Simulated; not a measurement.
DFT, PBE, plane waves, its soft PAW files of 3 December: Cu(100) slab of 6 layers, 1x1, S adatom, atoms displaced (Cu6S), unrelaxed, 7 atoms. Basis and mesh were picked for this test and aren't claimed converged.

```
Quantity                                                   Value
------------------------------  --------------------------------
cell                            2.56, 2.56, 20.64 Å; 90, 90, 90°
distance to the nearest atom                      1.99 to 2.56 Å
task                                                single point
k mesh                                                   10×10×1
hamiltonian.xc                                               pbe
kind of files                                                paw
scf.occupations.method                                  gaussian
scf.occupations.width                                     0.1 eV
output.forces                                               true
binding of workers (--pin)                                   off
k-point pools (--kpoint-pools)                                 1
memory maximum (--max-ram)                                  8GiB
accuracy                                        medium (default)
basis.precision                                   auto (default)
basis.xc_grid                                        2 (default)
scf.eigensolver.kind                              auto (default)
scf.convergence.dr2_threshold                    1e-07 (default)
scf.lower_state_search                           light (default)
k-points after symmetry                                       52
bands at the start                                            68
electrons                                                    120
plane waves at Γ                                            2665
cutoff (eV)                                                  420
FFT grid                                               18×18×144
symmetry operations                                            1
```

One run each.

All on 4 threads. Base settings, kept where nothing else is said: scf.mixing.algorithm = auto (default), scf.mixing.preconditioner = auto (default), scf.algorithm = auto (default) (scf.mixing.beta, scf.mixing.ndim, scf.mixing.q_tf not set). The settings tried:…
- scf.mixing.preconditioner = ldos
- scf.mixing.algorithm = broyden, scf.mixing.beta = 1
- scf.mixing.algorithm = anderson, scf.mixing.ndim = 16
- scf.mixing.algorithm = anderson, scf.mixing.ndim = 4
- scf.mixing.algorithm = broyden, scf.mixing.beta = 0.3
- scf.mixing.algorithm = broyden, scf.mixing.preconditioner = kerker
- scf.mixing.algorithm = broyden, scf.mixing.preconditioner = kerker, scf.mixing.q_tf = 0.5 1/Å
- scf.mixing.algorithm = msr1
- scf.mixing.algorithm = broyden, scf.mixing.preconditioner = none
- scf.mixing.algorithm = broyden, scf.mixing.beta = 0.7
- scf.mixing.preconditioner = local_kerker
- scf.mixing.algorithm = broyden
- scf.mixing.preconditioner = none
- scf.mixing.ndim = 16
- scf.mixing.preconditioner = kerker
- the base settings
- scf.mixing.ndim = 4
- scf.mixing.algorithm = broyden, scf.mixing.preconditioner = kerker, scf.mixing.q_tf = 1.5 1/Å
- scf.mixing.algorithm = anderson
- scf.mixing.preconditioner = kerker_dos
- scf.mixing.algorithm = broyden, scf.mixing.beta = 0.1
- scf.algorithm = direct_min
- scf.mixing.algorithm = anderson, scf.mixing.ndim = 1

Q: Which settings need the fewest SCF iterations, which the most, and do any fail to converge?

A: Fewest SCF iterations: scf.algorithm = direct_min (10). Most among those that reach the base run's result: scf.mixing.algorithm = broyden, scf.mixing.preconditioner = kerker (51); scf.mixing.preconditioner = kerker (51). No count from: scf.mixing.algorithm = anderson, scf.mixing.ndim = 1 (unfinished when stopped at the time that we allowed, after 21 SCF iterations). All the others converged. In the base run the program took: scf.mixing.algorithm MSR1, scf.mixing.preconditioner LDOS, scf.eigensolver.kind band_cg, --slots 4.

```json
[
 {"setting": "scf.algorithm = direct_min", "SCF iterations": "10", "applications of H to a band": "515485", "end": "converged"},
 {"setting": "the base settings", "SCF iterations": "15", "applications of H to a band": "102832", "end": "converged"},
 {"setting": "scf.mixing.algorithm = msr1", "SCF iterations": "15", "applications of H to a band": "102832", "end": "converged"},
 {"setting": "scf.mixing.preconditioner = ldos", "SCF iterations": "15", "applications of H to a band": "102832", "end": "converged"},
 {"setting": "scf.mixing.algorithm = broyden, scf.mixing.beta = 0.3", "SCF iterations": "15", "applications of H to a band": "92236", "end": "converged"},
 {"setting": "scf.mixing.ndim = 16", "SCF iterations": "15", "applications of H to a band": "102541", "end": "converged"},
 {"setting": "scf.mixing.algorithm = broyden, scf.mixing.beta = 0.7", "SCF iterations": "16", "applications of H to a band": "124082", "end": "converged"},
 {"setting": "scf.mixing.algorithm = anderson, scf.mixing.ndim = 16", "SCF iterations": "16", "applications of H to a band": "117608", "end": "converged"},
 {"setting": "scf.mixing.algorithm = anderson", "SCF iterations": "17", "applications of H to a band": "127475", "end": "converged"},
 {"setting": "scf.mixing.ndim = 4", "SCF iterations": "17", "applications of H to a band": "112818", "end": "converged"},
 {"setting": "scf.mixing.algorithm = broyden", "SCF iterations": "18", "applications of H to a band": "130490", "end": "converged"},
 {"setting": "scf.mixing.algorithm = broyden, scf.mixing.beta = 1", "SCF iterations": "18", "applications of H to a band": "130490", "end": "converged"},
 {"setting": "scf.mixing.algorithm = anderson, scf.mixing.ndim = 4", "SCF iterations": "21", "applications of H to a band": "170240", "end": "converged"},
 {"setting": "scf.mixing.preconditioner = local_kerker", "SCF iterations": "22", "applications of H to a band": "124895", "end": "converged"},
 {"setting": "scf.mixing.algorithm = broyden, scf.mixing.preconditioner = kerker, scf.mixing.q_tf = 0.5 1/Å", "SCF iterations": "22", "applications of H to a band": "138708", "end": "converged"},
 {"setting": "scf.mixing.algorithm = broyden, scf.mixing.preconditioner = none", "SCF iterations": "24", "applications of H to a band": "156614", "end": "converged"},
 {"setting": "scf.mixing.preconditioner = none", "SCF iterations": "27", "applications of H to a band": "161326", "end": "converged"},
 {"setting": "scf.mixing.algorithm = broyden, scf.mixing.preconditioner = kerker, scf.mixing.q_tf = 1.5 1/Å", "SCF iterations": "28", "applications of H to a band": "164971", "end": "converged"},
 {"setting": "scf.mixing.algorithm = broyden, scf.mixing.beta = 0.1", "SCF iterations": "33", "applications of H to a band": "169736", "end": "converged"},
 {"setting": "scf.mixing.preconditioner = kerker_dos", "SCF iterations": "37", "applications of H to a band": "200466", "end": "converged"},
 {"setting": "scf.mixing.preconditioner = kerker", "SCF iterations": "51", "applications of H to a band": "264896", "end": "converged"},
 {"setting": "scf.mixing.algorithm = broyden, scf.mixing.preconditioner = kerker", "SCF iterations": "51", "applications of H to a band": "260468", "end": "converged"}
]
```

An iteration's cost differs between solvers, so these counts don't give the time.

Keys are those of the program.
